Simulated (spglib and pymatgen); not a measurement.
Simulated powder pattern, Co Kα, λ = 1.79026 Å (kinematic, ideal powder, no thermal factors, no anomalous dispersion; the 14 strongest lines at most, above 1 %, up to 2θ = 90°):

```tsv
2θ (°)	I/Imax (%)
19.89	100
38.62	42
40.41	48
47.00	18
51.51	14
62.40	13
68.66	17
72.29	14
81.65	5.1
82.80	18
87.37	5.3
```

Problem. Which structure gives this pattern?
A. AlNi, Pm-3m (No. 221), a = b = c = 2.8597 Å, α = β = γ = 90.00°
B. RbH, Fm-3m (No. 225), a = b = c = 6.0082 Å, α = β = γ = 90.00°
C. AlH3, Fd-3m, origin choice 1 (No. 227), a = b = c = 8.9787 Å, α = β = γ = 90.00°
D. CsH, Pm-3m (No. 221), a = b = c = 3.8184 Å, α = β = γ = 90.00°

Solution. C, AlH3, Fd-3m, origin choice 1 (No. 227), a = b = c = 8.9787 Å, α = β = γ = 90.00°

Other candidates: RbH, DFT-relaxed, Materials Project mp-24721; CsH, DFT-relaxed, Materials Project mp-632319; AlNi, DFT-relaxed, Materials Project mp-1487.

Structure: Materials Project mp-1106356, relaxed with DFT. By spglib and pymatgen, symprec 0.01 Å.
